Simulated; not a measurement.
**Zn5Co, from a guessed structure to a relaxed one**

This structure for Zn5Co is made up. Its elements were placed in a known structure type with a cell scaled to their sizes. What cell does the guess relax to, and how far off was it?

Method: DFT, PBEsol, plane-wave PAW, files of the set soft_1, scalar-relativistic, ferromagnetic start, cell and ions relaxed at zero pressure; PAW set soft_1, in the first sound run; inputs show where later runs differ.

## (1) Set-up

Symmetry: Cm, No. 8, monoclinic system. The conventional cell has a = 10.149 Å, b = 2.990 Å, c = 6.407 Å, α = 90.00°, β = 106.47°, γ = 90.00°. Zn has 2 Co at 2.75 Å and 10 Zn at 2.79 to 2.99 Å nearest. Zn has 10 Zn at 2.69 to 2.99 Å and 1 Co at 2.87 Å nearest. Nearest to Zn lie 2 Co at 2.58 Å and 9 Zn at 2.71 to 2.99 Å. Nearest to Zn lie 2 Co at 2.54 Å and 7 Zn at 2.69 to 2.82 Å. Zn has 2 Co at 2.47 Å and 7 Zn at 2.82 to 2.90 Å nearest. Nearest to Co lie 9 Zn at 2.47 to 2.87 Å. Farther neighbours are not listed.

As a file:

```cif
data_structure
_symmetry_space_group_name_H-M 'P 1'
_symmetry_Int_Tables_number 1
_cell_length_a 5.2901
_cell_length_b 5.2901
_cell_length_c 6.4070
_cell_angle_alpha 105.781
_cell_angle_beta 105.781
_cell_angle_gamma 32.831
_cell_volume 93.22
loop_
_atom_site_label
_atom_site_type_symbol
_atom_site_fract_x
_atom_site_fract_y
_atom_site_fract_z
_atom_site_occupancy
Zn1 Zn 0.70360 0.70360 0.92410 1
Zn2 Zn 0.35810 0.35810 0.69020 1
Zn3 Zn 0.03490 0.03490 0.54190 1
Zn4 Zn 0.70480 0.70480 0.36070 1
Zn5 Zn 0.99950 0.99950 0.06490 1
Co6 Co 0.37540 0.37540 0.25010 1
```

## (2) Relaxation of the guess

The guessed cell has no reason to be at equilibrium. It is relaxed with the atoms, within the space group of the guess.

input.yaml reads:

```yaml
crystal:
  lattice:
    - [5.0745, -1.495, 0.0]
    - [5.0745, 1.495, 0.0]
    - [-1.816469514, 0.0, 6.144109985]
  atoms:
    - { symbol: Zn, position: [0.7036, 0.7036, 0.9241] }
    - { symbol: Zn, position: [0.3581, 0.3581, 0.6902] }
    - { symbol: Zn, position: [0.0349, 0.0349, 0.5419] }
    - { symbol: Zn, position: [0.7048, 0.7048, 0.3607] }
    - { symbol: Zn, position: [0.9995, 0.9995, 0.0649] }
    - { symbol: Co, position: [0.3754, 0.3754, 0.2501], spin: 2.0 }
magnetization:
  spin_polarized: true
kpoints:
  mp_grid: { grid: [9, 9, 5] }
scf:
  occupations: { method: fermi_dirac, width: 0.05 }
hamiltonian:
  xc: pbesol
  pseudopotentials: { kind: paw, paw: { folder: soft_1 }, xc_functional: pbe }
relax:
  f_tol: 0.015
  max_steps: 70
  cell: {}
output:
  forces: true
  stress: true
```

On the command line:

```console
dft run input.yaml --threads 4 --pin off --max-ram 10240MiB --backend cpu --events-out ev --progress --plain --runs-dir out
```

Numbers of over 12 decimals in the logs are rounded to 6 here.

Log:

```text
Engine: dft, aarch64-unknown-linux-gnu
Pseudopotentials: kind: paw
Pseudopotential: Zn, paw, valence charge 12, recommended cutoff 420 eV (normal), soft_1/Zn.paw
Pseudopotential: Co, paw, valence charge 17, recommended cutoff 420 eV (normal), soft_1/Co.paw
Functional definition: PBEsol
  exchange = pbesol_x
  correlation = pbesol_c
Crystal: 6 atoms, lattice volume = 93.223 Å³
Basis set: ecut = 420 eV, 1797 PW (Γ), exchange–correlation on 72×72×90 points (8 copies of the dense FFT grid, shifted against one another)
Bands: 48, of which v1, the nominal top of the filled ones, is band 39 counted from 1 (38 counted from 0)
Symmetry: 2 space group operations
Space group: Cm (ITA 8), of the structure as read, at distance tolerance 4.5e-5 Å
Magnetic group: BNS 8.32 (UNI 39), of the structure as read, at distance tolerance 4.5e-5 Å
k-points: 115 of 405 (time reversal used)
Non-local potential: Zn, projectors of the file, l = 0: 2, l = 1: 2, l = 2: 3, l = 3: 1
Non-local potential: Co, projectors of the file, l = 0: 3, l = 1: 2, l = 2: 3, l = 3: 1
PAW form: soft (Blöchl's): semilocal exchange-correlation on the pseudo side does not see the compensation charge
PAW frozen core: Zn, regenerated for the run's functional, and the local potential with it (the file was generated under x = pbe(κ = 0.804, μ = 0.219515), c = pbe(β = 0.066725))
PAW frozen core: Co, regenerated for the run's functional, and the local potential with it (the file was generated under x = pbe(κ = 0.804, μ = 0.219515), c = pbe(β = 0.066725))
PAW one-centre angular grid: Zn, 590 points (default); XC on 64 Gauss nodes
PAW one-centre angular grid: Co, 590 points (default); XC on 64 Gauss nodes
Initial density: superposition of atomic densities (chi_scale 0.1, normalization cell)
Starting moments: Σ|m| = 2 μB on 1 of 6 sites
Initial wavefunctions: pseudopotential atomic-orbital guess
Functional: x = pbesol(κ = 0.804, μ = 0.123457), c = pbesol(β = 0.046)
SCF iter   1: F=—  HF=-21496.099124 eV  |F-HF|=—  |Δ(HF+E_count)|=         —  Δρ=4.36e-2 (↑3.16e-2 ↓4.36e-2)  dr2=7.17e0  dr2_m=1.34e-1  M=1.443 μB ∫|m|=1.760 μB  β_m=0.30  ethr=3.10e-3  ⟨swp⟩=8.3  Hψ=51450  notcnv=0  defer=63
Mixer restart at iter 1: flushing history
preconditioner: auto → Kerker (q_TF=auto, 2.643 Å⁻¹)  [metal: Δε(μ)=0.001 eV  Ē_g=9.382 eV  σ=0.050 eV  W_gap=0.00  n_scr=28 (ndim 8)  ℏωp=31.9 eV  f_vac=0.000  D(μ)=4.65/eV (n_scr^D=46)]
spin=Collinear: Kerker preconditioning applied to the charge; magnetization (m = ρ↑ − ρ↓) channel mixes plain (no charge-response kernel on spin).
SCF iter   2: F=—  HF=-21496.455153 eV  |F-HF|=—  |Δ(HF+E_count)|=   3.56e-1  Δρ=2.99e-2 (↑1.49e-2 ↓2.99e-2)  dr2=3.71e0  dr2_m=1.62e-1  M=1.342 μB ∫|m|=1.676 μB  β_m=0.47  ethr=3.10e-3  ⟨swp⟩=2.1  Hψ=21213  notcnv=0  defer=582
SCF iter   3: F=—  HF=-21496.881262 eV  |F-HF|=—  |Δ(HF+E_count)|=   4.26e-1  Δρ=2.71e-2 (↑1.03e-2 ↓2.71e-2)  dr2=2.26e0  dr2_m=1.89e-1  M=1.095 μB ∫|m|=1.454 μB  β_m=0.25  ethr=3.10e-3  ⟨swp⟩=2.2  Hψ=14450  notcnv=0  defer=561
SCF iter   4: F=—  HF=-21496.810256 eV  |F-HF|=—  |Δ(HF+E_count)|=   7.10e-2  Δρ=1.93e-2 (↑1.93e-2 ↓1.00e-2)  dr2=4.61e-1  dr2_m=1.08e-1  M=0.915 μB ∫|m|=1.266 μB  β_m=0.54  ethr=2.93e-3  ⟨swp⟩=2.6  Hψ=15423  notcnv=0  defer=565
SCF iter   5: F=—  HF=-21496.705737 eV  |F-HF|=—  |Δ(HF+E_count)|=   1.05e-1  Δρ=8.07e-3 (↑6.25e-3 ↓8.07e-3)  dr2=9.23e-2  dr2_m=2.78e-2  M=0.769 μB ∫|m|=1.072 μB  β_m=0.57  ethr=5.98e-4  ⟨swp⟩=3.0  Hψ=24474  notcnv=0  defer=567
SCF iter   6: F=—  HF=-21496.769520 eV  |F-HF|=—  |Δ(HF+E_count)|=         —  Δρ=1.46e-2 (↑1.46e-2 ↓4.72e-3)  dr2=8.00e-2  dr2_m=7.81e-2  M=0.644 μB ∫|m|=0.881 μB  β_m=0.57  ethr=1.20e-4  ⟨swp⟩=2.6  Hψ=20597  notcnv=0  defer=566
Mixer restart at iter 6: flushing history
SCF iter   7: F=—  HF=-21496.767867 eV  |F-HF|=—  |Δ(HF+E_count)|=   1.65e-3  Δρ=9.19e-3 (↑3.53e-3 ↓9.19e-3)  dr2=2.24e-2  dr2_m=3.27e-2  M=0.609 μB ∫|m|=0.827 μB  β_m=0.71  ethr=1.04e-4  ⟨swp⟩=2.2  Hψ=21353  notcnv=0  defer=566
SCF iter   8: F=—  HF=-21496.768648 eV  |F-HF|=—  |Δ(HF+E_count)|=   7.81e-4  Δρ=9.06e-3 (↑9.06e-3 ↓1.01e-3)  dr2=4.64e-2  dr2_m=2.00e-2  M=0.566 μB ∫|m|=0.768 μB  β_m=0.69  ethr=2.91e-5  ⟨swp⟩=2.5  Hψ=23530  notcnv=0  defer=565
SCF iter   9: F=—  HF=-21496.761301 eV  |F-HF|=—  |Δ(HF+E_count)|=   7.35e-3  Δρ=4.81e-3 (↑8.06e-4 ↓4.81e-3)  dr2=2.41e-2  dr2_m=3.64e-3  M=0.498 μB ∫|m|=0.672 μB  β_m=0.88  ethr=2.91e-5  ⟨swp⟩=2.1  Hψ=21536  notcnv=0  defer=565
SCF iter  10: F=—  HF=-21496.760790 eV  |F-HF|=—  |Δ(HF+E_count)|=   5.11e-4  Δρ=1.06e-3 (↑9.58e-4 ↓1.06e-3)  dr2=1.73e-3  dr2_m=6.34e-5  M=0.421 μB ∫|m|=0.569 μB  β_m=0.75  ethr=2.91e-5  ⟨swp⟩=2.8  Hψ=22013  notcnv=0  defer=565
SCF iter  11: F=—  HF=-21496.759778 eV  |F-HF|=—  |Δ(HF+E_count)|=   1.01e-3  Δρ=8.94e-4 (↑8.94e-4 ↓4.73e-4)  dr2=8.80e-4  dr2_m=7.12e-5  M=0.413 μB ∫|m|=0.559 μB  β_m=0.69  ethr=2.25e-6  ⟨swp⟩=2.0  Hψ=20542  notcnv=0  defer=565
SCF iter  12: F=—  HF=-21496.760077 eV  |F-HF|=—  |Δ(HF+E_count)|=   2.99e-4  Δρ=7.62e-4 (↑7.62e-4 ↓1.74e-4)  dr2=2.94e-4  dr2_m=1.77e-4  M=0.416 μB ∫|m|=0.562 μB  β_m=0.85  ethr=1.14e-6  ⟨swp⟩=2.0  Hψ=18303  notcnv=0  defer=565
SCF iter  13: F=—  HF=-21496.760131 eV  |F-HF|=—  |Δ(HF+E_count)|=   5.32e-5  Δρ=2.17e-4 (↑2.17e-4 ↓1.97e-4)  dr2=1.88e-4  dr2_m=1.42e-6  M=0.397 μB ∫|m|=0.537 μB  β_m=0.92  ethr=3.81e-7  ⟨swp⟩=2.0  Hψ=15555  notcnv=0  defer=565
SCF iter  14: F=—  HF=-21496.760126 eV  |F-HF|=—  |Δ(HF+E_count)|=   4.43e-6  Δρ=1.13e-4 (↑1.13e-4 ↓1.01e-4)  dr2=1.48e-5  dr2_m=2.57e-6  M=0.395 μB ∫|m|=0.535 μB  β_m=0.67  ethr=2.44e-7  ⟨swp⟩=3.0  Hψ=19249  notcnv=0  defer=565
SCF iter  15: F=—  HF=-21496.760118 eV  |F-HF|=—  |Δ(HF+E_count)|=   8.41e-6  Δρ=5.43e-5 (↑3.13e-5 ↓5.43e-5)  dr2=1.86e-6  dr2_m=1.30e-6  M=0.395 μB ∫|m|=0.535 μB  β_m=0.83  ethr=1.93e-8  ⟨swp⟩=2.0  Hψ=17444  notcnv=0  defer=565
SCF iter  16: F=—  HF=-21496.760119 eV  |F-HF|=—  |Δ(HF+E_count)|=   8.94e-7  Δρ=2.92e-5 (↑1.93e-5 ↓2.92e-5)  dr2=3.41e-7  dr2_m=4.57e-7  M=0.393 μB ∫|m|=0.532 μB  β_m=0.92  ethr=2.42e-9  ⟨swp⟩=2.0  Hψ=14240  notcnv=0  defer=565
SCF iter  17: F=—  HF=-21496.760119 eV  |F-HF|=—  |Δ(HF+E_count)|=   5.76e-8  Δρ=3.56e-6 (↑3.12e-6 ↓3.56e-6)  dr2=3.65e-8  dr2_m=7.11e-10  M=0.391 μB ∫|m|=0.529 μB  β_m=0.96  ethr=4.43e-10  ⟨swp⟩=2.1  Hψ=20063  notcnv=0  defer=565
SCF iter  18: F=—  HF=-21496.760119 eV  |F-HF|=—  |Δ(HF+E_count)|=   1.31e-8  Δρ=6.24e-6 (↑6.24e-6 ↓5.58e-6)  dr2=1.12e-7  dr2_m=2.43e-10  M=0.391 μB ∫|m|=0.529 μB  β_m=0.73  ethr=4.74e-11  ⟨swp⟩=2.0  Hψ=18995  notcnv=0  defer=565
[...]
[... from here on, the SCF cycles and remarks between the steps are left out ...]
relax step   4: F+E_penalty+E_count = -21497.65165233 eV  Δ(F+E_penalty+E_count) = -1.119e-1 eV  max|allowed force component| = 1.863e-1 eV/Å  Δτ_max = 0.1241 Å  P = -0.055 GPa  Ω = 77.642 Å³  energy of the carried Pulay correction = +1.155e-2 eV  (12 SCF iters, dr2 threshold 6.00e-7 eV, accepted)
relax step   5: F+E_penalty+E_count = -21497.66431565 eV  Δ(F+E_penalty+E_count) = -1.266e-2 eV  max|allowed force component| = 2.245e-1 eV/Å  Δτ_max = 0.1504 Å  P = -1.687 GPa  Ω = 78.816 Å³  energy of the carried Pulay correction = +1.061e-2 eV  (13 SCF iters, dr2 threshold 6.00e-7 eV, accepted)
relax step   6: F+E_penalty+E_count = -21497.70976934 eV  Δ(F+E_penalty+E_count) = -4.545e-2 eV  max|allowed force component| = 7.509e-2 eV/Å  Δτ_max = 0.0458 Å  P = -0.388 GPa  Ω = 77.705 Å³  energy of the carried Pulay correction = +1.150e-2 eV  (14 SCF iters, dr2 threshold 6.00e-7 eV, accepted)
relax step   7: F+E_penalty+E_count = -21497.71340372 eV  Δ(F+E_penalty+E_count) = -3.634e-3 eV  max|allowed force component| = 1.540e-2 eV/Å  Δτ_max = 0.0181 Å  P = +0.138 GPa  Ω = 77.403 Å³  energy of the carried Pulay correction = +1.175e-2 eV  (13 SCF iters, dr2 threshold 6.00e-7 eV, accepted)
relax step   8: F+E_penalty+E_count = -21497.71347873 eV  Δ(F+E_penalty+E_count) = -7.501e-5 eV  max|allowed force component| = 1.747e-3 eV/Å  Δτ_max = 0.0030 Å  P = +0.001 GPa  Ω = 77.481 Å³  energy of the carried Pulay correction = +1.168e-2 eV  (9 SCF iters, dr2 threshold 1.29e-7 eV, accepted)
relax step   9: F+E_penalty+E_count = -21497.70381268 eV  Δ(F+E_penalty+E_count) = +9.666e-3 eV  max|allowed force component| = 2.161e-3 eV/Å  Δτ_max = 0.0000 Å  P = -0.035 GPa  Ω = 77.481 Å³  stress off target by 6.83e-2 GPa  SCF on the basis re-selected at this cell (its energy is not comparable with the rows above)  (15 SCF iters)
relax step  10: F+E_penalty+E_count = -21497.70383670 eV  Δ(F+E_penalty+E_count) = -2.401e-5 eV  max|allowed force component| = 6.580e-4 eV/Å  Δτ_max = 0.0006 Å  P = -0.003 GPa  Ω = 77.460 Å³  energy of the carried Pulay correction = +1.608e-5 eV  (9 SCF iters, dr2 threshold 1.16e-8 eV, accepted)
iter 1 solved again at ethr=1.69e-7 eV; its pass at ethr=3.10e-3 eV (dr2=1.30e-4 eV) is discarded
SCF iter   1: F=—  HF=-21497.703826 eV  |F-HF|=—  |Δ(HF+E_count)|=         —  Δρ=7.33e-7 (↑7.33e-7 ↓6.54e-7)  dr2=4.49e-10  dr2_m=1.93e-11  M=0.000 μB ∫|m|=0.000 μB  β_m=0.65  ethr=1.69e-7  ⟨swp⟩=3.2  Hψ=85736  notcnv=0
eigensolver tolerance schedule: the retry pair's looser diagonalisation over-reported the residual by 290161.19 of it (diagonalisation noise at an unbounded share of the residual, at the tolerance the schedule requests for it); recorded, not acted on — ethr = c·dr2/N_el stays at c = 1.0e-1
spin=Collinear: Kerker preconditioning applied to the charge; magnetization (m = ρ↑ − ρ↓) channel mixes plain (no charge-response kernel on spin).
SCF iter   2: F=—  HF=-21497.703823 eV  |F-HF|=—  |Δ(HF+E_count)|=   2.85e-6  Δρ=1.12e-6 (↑1.12e-6 ↓1.09e-6)  dr2=1.81e-9  dr2_m=3.47e-12  M=0.000 μB ∫|m|=0.000 μB  β_m=0.48  ethr=1.00e-12  ⟨swp⟩=3.9  Hψ=33861  notcnv=0
SCF iter   3: F=—  HF=-21497.703823 eV  |F-HF|=—  |Δ(HF+E_count)|=  4.00e-10  Δρ=3.41e-7 (↑3.41e-7 ↓3.24e-7)  dr2=1.91e-10  dr2_m=1.73e-12  M=0.000 μB ∫|m|=0.000 μB  β_m=0.60  ethr=1.00e-12  ⟨swp⟩=2.0  Hψ=18867  notcnv=0
SCF iter   4: F=—  HF=-21497.703823 eV  |F-HF|=—  |Δ(HF+E_count)|=  7.28e-11  Δρ=1.55e-7 (↑8.09e-8 ↓1.55e-7)  dr2=1.91e-11  dr2_m=3.01e-12  M=0.000 μB ∫|m|=0.000 μB  β_m=0.72  ethr=1.00e-12  ⟨swp⟩=1.1  Hψ=11068  notcnv=0
SCF iter   5: F=-21497.703823 eV  HF=-21497.703823 eV  |F-HF|=3.64e-12  |Δ(HF+E_count)|=  7.28e-12  Δρ=7.94e-8 (↑5.34e-8 ↓7.94e-8)  dr2=1.08e-11  dr2_m=1.47e-13  M=0.000 μB ∫|m|=0.000 μB  ethr=1.00e-12  ⟨swp⟩=3.3  Hψ=36895  notcnv=0
the starting moments were not kept: the SCF closed with an absolute magnetisation of 1.6e-6 μB, where they sum to 2 μB in size (1 site). That is at most 0.1 of that sum. Measured as dr2_m measures the in/out step, that magnetisation stands 4.4e-12 eV from none, at or under the dr2_threshold of 6.0e-11 eV: it is no larger than a step whose dr2_m would equal this threshold.
SCF 11 converged in 5 iterations: F = -21497.703823 eV  dr2 = 1.08e-11
relax step  11: F+E_penalty+E_count = -21497.70382341 eV  Δ(F+E_penalty+E_count) = +1.328e-5 eV  max|allowed force component| = 6.524e-4 eV/Å  Δτ_max = 0.0000 Å  P = -0.003 GPa  Ω = 77.460 Å³  stress off target by 4.80e-3 GPa  SCF on the basis re-selected at this cell (its energy is not comparable with the rows above)  (5 SCF iters)
basis re-selected at this cell: Δ(F+E_penalty+E_count) = +1.328e-5 eV, ΔP = +0.000 GPa vs the last step (what re-selecting the basis moved, of the pressure what is left beyond the Pulay correction that the steps carried, after the strain that the cell walked since its last selection, with what the two solves' SCF thresholds leave and, on support functions, any second-order correction that the steps lacked; it is no m [...]
SCF converged after 5 iterations
Magnetization: 0.0000 μB (38.5000 up, 38.5000 down)
Absolute magnetization: 0.0000 μB (∫|ρ↑−ρ↓|, with the PAW one-centre terms)
Spin contamination: 0.0000 ħ² per cell (⟨S²⟩ above its minimum at these occupations)
Per-site moments (μB) at R_I (Å): [(-1.6136205572975648e-8, 1.042807), (-1.7821756532435663e-8, 1.054615), (-2.2157931320452105e-8, 1.037146), (-2.7075551181018266e-8, 1.042807), (-2.3762020105971433e-8, 1.037791), (1.3566290862190145e-6, 1.037146)]
Free energy (F): -21497.703823 eV
Harris-Foulkes:  -21497.703823 eV  (|F-HF|=3.64e-12)
Internal energy: -21497.683571 eV  (E = F + TS)
E sigma→0 (E₀):  -21497.693697 eV
Entropy (-TS):   -0.020252 eV (-3.375 meV/atom)
Fermi energy:    13.437292 eV
--- Per-component energies (eV) ---
  E_band       = 63.796271
  E_kinetic    = 1040.904575
  E_local      = -11563.919884  (includes V_loc(G=0)·N_el)
  E_nonlocal   = 4527.191231
  E_hartree    = 4542.525018
  E_xc         = -486.051716
  E_vxc        = -382.555383  (∫ρ·V_xc dr)
  E_paw        = -10832.271647  (= ΣΔE_a)
  E_vpaw       = -2642.872810  (= ΣTr[D̂ρ^β])
  E_aug_tail   = -0.001283  (compensation charges beyond the density's cutoff)
  E_ewald      = -8730.235064
  E_core_change = 4.175199  (= ΣΔE_core)
  E_smearing   = -0.020252  (= −TS)
  E_closure    = -0.000000  (closes the sum)
  Σ components = -21497.703823   (vs F -21497.703823, Δ=0.00e0)
--- Forces (eV/Å), atoms counted from 1 ---
  atom   1  Zn    -0.00014595     0.00000000    -0.00025328
  atom   2  Zn    -0.00027877    -0.00000000     0.00026590
  atom   3  Zn     0.00052900    -0.00000000     0.00019551
  atom   4  Zn    -0.00065245    -0.00000000     0.00009700
  atom   5  Zn     0.00014523    -0.00000000    -0.00008514
  atom   6  Co     0.00040278     0.00000000    -0.00022020
  max |Σ_I F_I| component: 2.05e-7 eV/Å
--- Stress (GPa, compression-positive) ---
       -0.003577      -0.000000      -0.000653
       -0.000000      -0.004795      -0.000000
       -0.000653      -0.000000       0.000169
  P = ⅓ Tr σ = -0.0027 GPa (-0.027 kbar)
--- Relaxed structure (9 steps of the walk, 9 accepted, 2 SCFs on fresh bases) ---
  F+E_penalty+E_count = -21497.70382341 eV   max|allowed force component| = 6.524e-4 eV/Å   (the final SCF, on the basis selected at the relaxed cell)
  cell:  # Å, volume = 77.4600 Å³
    - [4.824328, -1.334838, 0.042415]
    - [4.824328, 1.334838, 0.042415]
    - [-1.675562, -3.210392274027881e-17, 5.999527]
  atoms:
    - { symbol: Zn, position: [0.725543, 0.725543, 0.949967] }
    - { symbol: Zn, position: [0.337603, 0.337603, 0.662267] }
    - { symbol: Zn, position: [0.050321, 0.050321, 0.590027] }
    - { symbol: Zn, position: [0.676518, 0.676518, 0.329346] }
    - { symbol: Zn, position: [0.995831, 0.995831, 0.019430] }
    - { symbol: Co, position: [0.390484, 0.390484, 0.280863] }
```

Run time: 14 min. Hardware: 4 threads of Arm Neoverse N1, shared host; peak memory 1.1 GiB; 53 min of CPU time.

Step by step:

```tsv
step	energy less that of the first step (eV)	largest force component (eV/Å)	pressure (GPa)	volume (Å³)
1	0.0000	0.3189	-12.57	93.22
2	-0.7052	0.2032	-5.38	82.39
3	-0.7796	0.2519	5.25	74.70
4	-0.8915	0.1863	-0.05	77.64
5	-0.9042	0.2245	-1.69	78.82
6	-0.9497	0.0751	-0.39	77.70
7	-0.9533	0.0154	0.14	77.40
8	-0.9534	0.0017	0.00	77.48
9*	-0.9437	0.0022	-0.04	77.48
10	-0.9437	0.0007	0.00	77.46
11*	-0.9437	0.0007	0.00	77.46
```

Relaxation steps marked * repeat the geometry before them on a plane-wave basis chosen anew for their cell, so energy and pressure can jump there.

Forces are held to the 2 operations that the run works with; a distortion that breaks them can't arise in this run.

```tsv
cell as run	before	after	change
a (Å)	5.290	5.006	-5.4 %
b (Å)	5.290	5.006	-5.4 %
c (Å)	6.407	6.229	-2.8 %
α (°)	105.78	104.54	-1.2 %
β (°)	105.78	104.54	-1.2 %
γ (°)	32.83	30.93	-5.8 %
volume (Å³/atom)	15.54	12.91	-16.9 %
```

The atoms that moved most (Å, as changes of fractional coordinates times the final cell):

```tsv
atom	dx	dy	dz	length
Zn3	0.068	0.000	0.290	0.298
Zn4	-0.220	0.000	-0.191	0.291
Zn5	0.041	0.000	-0.273	0.276
Zn1	0.168	0.000	0.157	0.230
Zn2	-0.151	0.000	-0.169	0.227
Co6	0.094	0.000	0.186	0.208
```

The relaxed structure:

```xyz
6
Lattice="4.8243 -1.3348 0.0424 4.8243 1.3348 0.0424 -1.6756 0.0000 5.9995" Properties=species:S:1:pos:R:3 pbc="T T T"
Zn    5.4088    0.0000    5.7609
Zn    2.1477    0.0000    4.0019
Zn   -0.5031    0.0000    3.5442
Zn    5.9756    0.0000    2.0333
Zn    9.5759    0.0000    0.2010
Co    3.2970    0.0000    1.7182
```

This step gave:

```yaml
free_energy: -21497.7038 eV
energy_at_zero_smearing: -21497.6937 eV
smearing_term_ts: 0.02025 eV
fermi_energy: 13.44 eV
electrons: 77
symmetry_operations: 2
pressure: -0.002735 GPa
```

The shortest distance of each pair, which need not be the same contact before and after:

```tsv
pair	guess (Å)	relaxed (Å)
Co–Zn	2.465	2.514
Zn–Zn	2.693	2.528
Co–Co	2.990	2.670
```

The relaxation ends with a largest force component of 6.5e-4 eV/Å and a pressure of 0.00 GPa. No moment survives the cycle: this start ends non-magnetic.

(Part 1 of 2 ends here.)

[Logs are printed without paths, hosts, clocks, repeated set-up lines and the standing remarks that a program may print on its own settings, such as how far it seeks lower states.]

[Hosts, paths, dates, database ids (printed as entryN), source tags and the programs' standing remarks are cut or masked in the printed files.]
